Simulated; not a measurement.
A working input for a sheet of LaP (4 atoms in the cell) (DFT, PBEsol, plane waves, default PAW files made with PBE):

Input for the program:
```yaml
# LaP
crystal:
  lattice:
    - [4.789452, 0.000000, 0.000000]
    - [0.000000, 4.789452, 0.000000]
    - [0.000000, 0.000000, 16.858228]
  atoms:
    - { symbol: La, position: [0.502175, -0.003947, 0.586115] }
    - { symbol: La, position: [0.000011, 0.500716, 0.416747] }
    - { symbol: P, position: [-0.002802, 0.003527, 0.497420] }
    - { symbol: P, position: [0.500616, 0.499704, 0.499718] }
basis:
  ecutwfc: 420.0 eV
kpoints:
  mp_grid: { grid: [6, 6, 1] }
hamiltonian:
  xc: pbesol
  pseudopotentials: { kind: paw }
scf:
  occupations: { method: cold, width: 0.272 eV }
output:
  forces: true
  eigenvalues: true
  stress: true
```

The run converged in 8 iterations: free energy E − TS (on the zero of these files) -13804.5659 eV; Fermi level (on the code's own zero) 1.42 eV; pressure averaged over the cell with its vacuum 0.02 GPa; largest force (vector length) 1.512 eV/Å. Each of these slips is then made, one at a time:

(1)
```diff
+  max_iter: 4
```

(2)
```diff
+magnetization:
+  spin_orbit: true
```

What happens in each case?


(1) An iteration limit that is too low. The run ended unconverged after 4 iterations.
```
did not converge after 4 iterations: dr2 = 6.16e-4 (threshold 1.00e-7), under the density mixer `msr1`, which `scf.mixing.algorithm: auto` chose by the deck's other keys (type `scf.mixing.algorithm: msr1` to keep it); raise `scf.max_iter`, which need not help a stalled SCF, or adjust the mixing (`scf.mixing`) or, under a smearing, its width (`scf.o [...]
```

(2) Spin-orbit coupling without the non-collinear switch. The program stopped before any SCF iteration, with the message: Error: inconsistent input (magnetization.spin_orbit, magnetization.noncollinear): true requires noncollinear: true — spin–orbit coupling acts on 2-spinor wavefunctions; set both flags.

The starting cell was generated: these elements placed on a structure prototype, without a prior relaxation; it need not be a known phase or ordering of this composition. Its atoms were displaced at random. In the base run, forces exceed 1 eV/Å.

Left out of this page: 4 runs of the series outside the window shown, repeating another row's setting, or not comparable; 1 run of the series stopped by limits of time or memory.
